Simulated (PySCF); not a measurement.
Gas-phase reaction: SiHCl + H₂ + CCl₂ ⇌ CH₃SiCl₃

Method: PySCF energies plus ideal-gas RRHO corrections (1 bar). † marks an energy on the PBE0/def2-TZVP geometry and frequencies. MP2 and CCSD(T) freeze the core. All species are closed-shell singlets. SiHCl: computed as isolated molecules; such fragments, hydroxides, amides, oligomers or adducts are transient or little studied in the gas. MP2 isn't extrapolated to the basis-set limit. CCSD(T) isn't extrapolated to the basis-set limit. Warning, large T1 diagnostic: CCl₂ (CCSD(T)/def2-SVP†).

ωB97M-V/def2-TZVP† gives ΔH°(298 K) = -856 kJ.

**Question.** What do MP2/def2-SVP†, CCSD(T)/def2-SVP†, PBE0/def2-SVP† give?

**Answer.** MP2/def2-SVP†: -900 kJ; CCSD(T)/def2-SVP†: -839 kJ; PBE0/def2-SVP†: -885 kJ. For scale, ΔH°(298 K) is -856 kJ at this level, -875 kJ at ωB97X-V/def2-TZVP†, and runs from -903 to -677 kJ over the 19 levels computed.
